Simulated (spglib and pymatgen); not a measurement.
**YB4W: one structure**

The cell below is in an arbitrary setting: basis, origin, orientation and order of atoms are not standard.

```cif
data_B16W4Y4
_chemical_formula_sum 'B16 W4 Y4'
_space_group_name_H-M_alt 'P 1'
_space_group_IT_number 1
_cell_length_a 11.68557
_cell_length_b 13.64910
_cell_length_c 13.15738
_cell_angle_alpha 123.833
_cell_angle_beta 27.360
_cell_angle_gamma 148.886
loop_
_space_group_symop_operation_xyz
  'x, y, z'
loop_
_atom_site_label
_atom_site_type_symbol
_atom_site_fract_x
_atom_site_fract_y
_atom_site_fract_z
_atom_site_occupancy
B1 B 0.36150 0.42055 0.20556 1
B2 B 0.59118 0.42055 0.81499 1
B3 B 0.71959 0.42055 0.46796 1
B4 B 0.12579 0.42055 0.29538 1
B5 B 0.35371 0.42055 0.56746 1
B6 B 0.29267 0.42055 0.39488 1
B7 B 0.85832 0.42055 0.04785 1
B8 B 0.25935 0.42055 0.06746 1
B9 B 0.02364 0.42055 0.15728 1
B10 B 0.09247 0.42055 0.96796 1
B11 B 0.40978 0.42055 0.65728 1
B12 B 0.97536 0.42055 0.70556 1
B13 B 0.66555 0.42055 0.89488 1
B14 B 0.79396 0.42055 0.54785 1
B15 B 0.03143 0.42055 0.79538 1
B16 B 0.52682 0.42055 0.31499 1
W1 W 0.23882 0.92055 0.05094 1
W2 W 0.97786 0.92055 0.81190 1
W3 W 0.40728 0.92055 0.55094 1
W4 W 0.14632 0.92055 0.31190 1
Y1 Y 0.66966 0.92055 0.55453 1
Y2 Y 0.71548 0.92055 0.80831 1
Y3 Y 0.41588 0.92055 0.30831 1
Y4 Y 0.96926 0.92055 0.05453 1
```

**Question.** Determine the space group and list the independent atoms.

**Answer.** Orthorhombic, point group mmm, Pearson symbol oP24; the primitive cell holds 24 atoms. Sites, in one of the equivalent choices of origin:

Space group Pbam (No. 55); a = 6.0468 Å, b = 11.6856 Å, c = 3.6306 Å, α = 90.00°, β = 90.00°, γ = 90.00°

| atom | site | symmetry | x | y | z |
|---|---|---|---|---|---|
| Y | 4g | ..m | 0.1269 | 0.1498 | 0.0000 |
| B | 4h | ..m | 0.2865 | 0.3136 | 0.5000 |
| B | 4h | ..m | 0.3664 | 0.4678 | 0.5000 |
| B | 4h | ..m | 0.3860 | 0.0472 | 0.5000 |
| B | 4h | ..m | 0.4759 | 0.1931 | 0.5000 |
| W | 4g | ..m | 0.1305 | 0.4158 | 0.0000 |

Coordinates from mp-1190755 of the Materials Project (computed, not measured). (spglib and pymatgen; tolerance 0.01 Å.)
